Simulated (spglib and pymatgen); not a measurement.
Total pair distribution g(r) of the ideal crystal, all pairs weighted alike, broadened by a Gaussian of σ = 0.08 Å:

```tsv
r (Å)	g(r)
1.2	0.00
1.3	0.06
1.4	0.79
1.5	2.50
1.6	1.93
1.7	0.56
1.8	0.97
1.9	1.39
2.0	0.49
2.1	0.04
2.2	0.01
2.3	0.19
2.4	0.94
2.5	1.72
2.6	1.86
2.7	1.58
2.8	0.92
2.9	0.27
3.0	0.12
3.1	0.63
3.2	1.28
3.3	1.18
3.4	0.81
3.5	0.59
3.6	0.94
3.7	1.33
3.8	1.34
3.9	1.34
4.0	1.51
4.1	1.44
4.2	1.11
4.3	0.94
4.4	0.83
4.5	0.77
4.6	0.76
4.7	0.94
4.8	0.76
4.9	0.70
5.0	1.36
5.1	1.70
5.2	1.18
5.3	0.95
5.4	1.00
5.5	1.05
5.6	0.90
5.7	0.76
5.8	0.69
5.9	0.75
6.0	0.66
```

Problem. Pick the candidate that matches the pair distribution.
A) V5P3N, P6₃/mcm (No. 193), a = b = 6.8482 Å, c = 5.1275 Å, α = β = 90.00°, γ = 120.00°
B) VBiO4, Pbcn (No. 60), a = 5.1089 Å, b = 12.0557 Å, c = 5.3716 Å, α = β = γ = 90.00°
C) VPO5, Pnma (No. 62), a = 7.5781 Å, b = 6.1631 Å, c = 7.0720 Å, α = β = γ = 90.00°

Solution. C, VPO5, Pnma (No. 62), a = 7.5781 Å, b = 6.1631 Å, c = 7.0720 Å, α = β = γ = 90.00°

Other candidates: V5P3N, DFT-relaxed, Materials Project mp-8045; VBiO4, DFT-relaxed, Materials Project mp-540864.

Structure: Materials Project mp-25265, relaxed with DFT. Worked out with spglib and pymatgen to 0.01 Å.
